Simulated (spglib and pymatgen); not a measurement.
Space group P4₂/nmc, origin choice 1 (No. 137); a = b = 5.347 Å, c = 7.471 Å, α = β = γ = 90.00°

```json
[
 {"atom": "Y", "site": "2b", "symmetry": "-4m2", "x": "0.0000", "y": "0.0000", "z": "0.5000"},
 {"atom": "B", "site": "8g", "symmetry": ".m.", "x": "0.0000", "y": "0.3312", "z": "0.1498"},
 {"atom": "Rh", "site": "8g", "symmetry": ".m.", "x": "0.2486", "y": "0.0000", "z": "0.1449"}
]
```

Task: How many optical modes are there at Γ, of which symmetry, and which show in IR and Raman spectra?

Result: Point group 4/mmm, 18 atoms in the primitive cell, 54 modes. Γ = 4A1g + 2A2g + 5B1g + 2B2g + 7Eg + 2A1u + 5A2u + 2B1u + 4B2u + 7Eu. Acoustic: A2u + Eu. IR active: 4A2u + 6Eu. Raman active: 4A1g + 5B1g + 2B2g + 7Eg. Silent: 2A2g + 2A1u + 2B1u + 4B2u. (Labels as in phonopy's character tables, standard setting.)

Structure: Materials Project mp-5984, relaxed with DFT. Analysis: spglib and pymatgen, 0.01 Å.
